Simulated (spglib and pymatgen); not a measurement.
**Y₂(Al₃Pd)₃ structure problem**

An unreduced description of a crystal follows.

```
Y2(Al3Pd)3
1.0
    0.00000    -7.67646     0.00000
    6.57594     3.83823     0.00000
    0.00000     0.00000     9.39206
Al Pd Y
18 6 4
Direct
  0.20920   0.84579   0.39664
  0.21313   0.30497   0.22186
  0.41674   0.63891   0.39664
  0.67996   0.63891   0.89664
  0.88357   0.97285   0.07142
  0.21493   0.63891   0.09530
  0.21493   0.63891   0.69798
  0.09438   0.84579   0.89664
  0.88357   0.97285   0.72186
  0.54707   0.97285   0.22186
  0.88750   0.43203   0.89664
  0.21313   0.30497   0.57142
  0.54963   0.30497   0.72186
  0.54963   0.30497   0.07142
  0.54707   0.97285   0.57142
  0.88177   0.63891   0.19798
  0.88177   0.63891   0.59530
  0.00232   0.43203   0.39664
  0.87606   0.29433   0.64664
  0.22064   0.98349   0.14664
  0.22064   0.98349   0.64664
  0.87606   0.29433   0.14664
  0.54835   0.63891   0.64664
  0.54835   0.63891   0.14664
  0.21917   0.31735   0.89664
  0.55597   0.31735   0.39664
  0.87753   0.96047   0.39664
  0.54073   0.96047   0.89664
```

Problem. What is the symmetry of this crystal? Give space group, standard cell and sites.

Solution. Orthorhombic, point group mmm, Pearson symbol oS56; the primitive cell holds 28 atoms. Sites, in one of the equivalent choices of origin:

Space group Cmcm (No. 63); a = 13.152 Å, b = 7.676 Å, c = 9.392 Å, α = 90.00°, β = 90.00°, γ = 90.00°

```json
[
 {"atom": "Y", "site": "8g", "symmetry": "..m", "x": "0.3392", "y": "0.1684", "z": "0.2500"},
 {"atom": "Al", "site": "4c", "symmetry": "m2m", "x": "0.0000", "y": "0.3684", "z": "0.2500"},
 {"atom": "Al", "site": "16h", "symmetry": "1", "x": "0.1670", "y": "0.3317", "z": "0.0752"},
 {"atom": "Al", "site": "8f", "symmetry": "m..", "x": "0.0000", "y": "0.1666", "z": "0.5513"},
 {"atom": "Al", "site": "8g", "symmetry": "..m", "x": "0.1034", "y": "0.0574", "z": "0.2500"},
 {"atom": "Pd", "site": "8e", "symmetry": "2..", "x": "0.1723", "y": "0.0000", "z": "0.0000"},
 {"atom": "Pd", "site": "4b", "symmetry": "2/m..", "x": "0.0000", "y": "0.5000", "z": "0.0000"}
]
```

Structure: Materials Project mp-1207714, relaxed with DFT. (spglib and pymatgen; tolerance 0.01 Å.)
